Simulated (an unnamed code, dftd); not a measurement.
Reaction: C3H8S (propane-2-thiol, SMILES CC(C)S) → CH3 (SMILES [CH3], doublet) + C2H5S (SMILES C[CH]S, doublet) (the C-C bond breaks)
Each species at its own B3LYP-D3(BJ)/def2-TZVP minimum (unnamed code), one conformer.

Quantity: bond dissociation energy (0 K, harmonic B3LYP-D3(BJ) zero-point energies), in kcal/mol. Radicals and triplets start from unrestricted determinants; spin-orbit coupling is neglected. Cores are frozen in correlated methods. Rows without X2C or -DK are non-relativistic. CBS(X,Y): correlation extrapolated as X^-3, Hartree-Fock from the larger set. A bracket is a step between two methods taken in the basis named. The functionals are non-relativistic, so their misses hold any scalar relativity. Double hybrids freeze cores in their MP2 part. 'core' is core correlation in cc-pwCVTZ (1s frozen past Ne), 'X2C' scalar relativity in cc-pVTZ-DK, both at CCSD(T).

```csv
level,program,bond dissociation energy (kcal/mol),difference against the last row
HF/cc-pV(Q+d)Z,unnamed code,51.5,-31.1
PBE0/def2-TZVPD,unnamed code,76.9,-5.7
wB97M-V/def2-TZVPD,unnamed code,82.2,-0.4
B2PLYP-D4/def2-TZVPD,unnamed code + dftd4,78.6,-4.0
CCSDT(Q)/cc-pV(D+d)Z,unnamed code,80.3,-2.3
"CCSD(T)/CBS(cc-pV(T+d)Z,cc-pV(Q+d)Z) + [CCSDT(Q) - CCSD(T)]/cc-pV(D+d)Z + core + X2C",unnamed code,82.6,0.0
```
